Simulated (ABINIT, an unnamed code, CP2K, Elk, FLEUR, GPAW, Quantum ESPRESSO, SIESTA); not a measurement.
# Code comparison for SrO (Cm, 2 atoms in the cell)

Self-consistent single point.

```
SrO
1.0
    0.00000     2.58379     2.58379
    2.58379     0.00000     2.58379
    2.58379     2.58379     0.00000
Sr O
1 1
Direct
  0.49868   0.49862   0.50509
  0.00132   0.00138   0.99491
```

All programs got the same cell, k-point mesh and kind of occupations (in the unnamed code's words: kpoints.mp_grid.grid = 8 8 8; scf.occupations.method = fermi_dirac; scf.occupations.width = 0.01 eV); potentials, basis and cutoffs are each program's usual ones.

```csv
code,model,pressure (GPa),largest force (eV/Å),gap on the mesh (eV),k-points,cutoff
CP2K,"PBE, GPW, DZVP-MOLOPT-PBE-GTH basis, GTH-PBE potentials (POTENTIAL_UZH)",3.31,0.088,3.396,260,grid 500 Ry
SIESTA,"GGA PBE, numerical atomic orbitals DZP, PseudoDojo PBE standard norm-conserving potentials (rewritten from UPF to PSML)",8.03,0.142,3.029,296,grid 350 Ry
FLEUR,"PBE, all-electron FLAPW (FLEUR), scalar-relativistic valence",–,0.060,3.331,260,Kmax 3.8 1/bohr
unnamed code,"PBE, PAW files",1.21,0.061,3.327,260,420 eV
Quantum ESPRESSO,"PBE, GBRV 1.5 ultrasoft (PBE) pseudopotentials",1.45,0.061,3.336,260,40 Ry
ABINIT,"PBE, PAW (JTH v2.0 PBE PAW)",1.11,0.058,3.326,260,24 Ha
Elk,"PBE, all-electron FP-LAPW, Elk's shipped species files, APW+lo basis with extra local orbitals",–,0.055,3.355,512,rgkmax 7.5
GPAW,"PBE, GPAW PAW datasets PBE (gpaw-data 1.0.1)",–,0.067,3.374,150,950 eV
```

Size of the force on each atom (eV/Å): Sizes of forces hide their directions.

```
code                Sr1     O2
----------------  -----  -----
CP2K              0.073  0.088
SIESTA            0.142  0.135
FLEUR             0.060  0.058
unnamed           0.061  0.060
Quantum ESPRESSO  0.061  0.061
ABINIT            0.058  0.058
Elk               0.055  0.055
GPAW              0.066  0.067
```

A dash marks a value that a program does not give, or that is left out as unsure.

Gaps are read on the mesh.

The spread over the programs that give each value: pressure within 6.92 GPa; largest force within 0.087 eV/Å; gap on the mesh within 0.367 eV.

The starting cell comes from a database of computed structures (which also holds hypothetical and non-ambient phases and stackings), without a prior relaxation at this level. Its atoms were displaced at random from the sites of space group no. 225.

Why do the programs differ, and what cannot be compared?

Differences of this kind can come from the potentials, where these differ, and from what each basis and cutoff leave unconverged. The zero of total energies and Fermi levels follows the potentials and each program's conventions, so they are not compared here. CP2K and SIESTA use small atom-centred bases, whose incompleteness enters pressures, forces and empty levels differently from a plane-wave cutoff. FLEUR and Elk treat all electrons, but the usual bases taken here (sphere radii, linearisation, local orbitals, empty states) were not tested for convergence, so the values are no reference for the others. The unnamed code's pressure is given at a fixed set of plane waves, as the other plane-wave codes print theirs; with its correction for the finite basis it is 1.43 GPa (the shift of 0.21 GPa shows how far the cutoff is from converged). The pressure of GPAW is left out: its cutoff lies under the one at which its stress was checked. The programs reduce the same mesh by symmetry to different extents, which changes the work and not the result. In the pressure, CP2K (by 2.09) and SIESTA (by 6.82) lie more than 1 GPa from the median of the plane-wave programs. In the gap, SIESTA (by 0.303) lies more than 0.12 eV from the median of the plane-wave programs. In the force vectors, SIESTA (by 0.081) lies more than 0.08 eV/Å from the median of the plane-wave programs.

The unnamed code is an electronic-structure program.

Keys are those of the unnamed code.
